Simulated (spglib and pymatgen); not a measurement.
```cif
data_Cl4O16Sr8V4
_chemical_formula_sum 'Sr8 V4 Cl4 O16'
_space_group_name_H-M_alt 'Pbcm'
_space_group_IT_number 57
_space_group_name_Hall '-P 2c 2b'
_cell_length_a 6.65209
_cell_length_b 7.58983
_cell_length_c 11.64674
_cell_angle_alpha 90.000
_cell_angle_beta 90.000
_cell_angle_gamma 90.000
loop_
_atom_site_label
_atom_site_type_symbol
_atom_site_symmetry_multiplicity
_atom_site_Wyckoff_symbol
_atom_site_fract_x
_atom_site_fract_y
_atom_site_fract_z
_atom_site_occupancy
Sr1 Sr 4 d 0.13770 0.46663 0.25000 1
Sr2 Sr 4 c 0.62434 0.25000 0.00000 1
V1 V 4 c 0.12794 0.25000 0.00000 1
Cl1 Cl 4 d 0.49289 0.19176 0.25000 1
O1 O 8 e 0.28523 0.42732 0.02960 1
O2 O 8 e 0.02828 0.72586 0.11974 1
```

Task: How many optical modes are there at Γ, of which symmetry, and which show in IR and Raman spectra?

Result: Point group mmm, 32 atoms in the primitive cell, 96 modes. Γ = 12Ag + 14B1g + 12B2g + 10B3g + 10Au + 12B1u + 14B2u + 12B3u. Acoustic: B1u + B2u + B3u. IR active: 11B1u + 13B2u + 11B3u. Raman active: 12Ag + 14B1g + 12B2g + 10B3g. Silent: 10Au. (Labels as in phonopy's character tables, standard setting.)

Task: Can this crystal be polar, piezoelectric or chiral, and how many independent tensor components has it?

Result: 
- Point group: mmm
- Centre of inversion: yes
- Chiral (Sohncke) group: no
- Spontaneous polarisation: forbidden
- Dielectric tensor: 3 independent; non-zero ε11, ε22, ε33
- Piezoelectric tensor: all zero
- Elastic tensor: 9 independent; non-zero C11, C12, C13, C22, C23, C33, C44, C55, C66

(Cartesian frame: a along x, b in the xy plane; Voigt indices.)

Coordinates from mp-558952 of the Materials Project (computed, not measured). (spglib and pymatgen; tolerance 0.01 Å.)
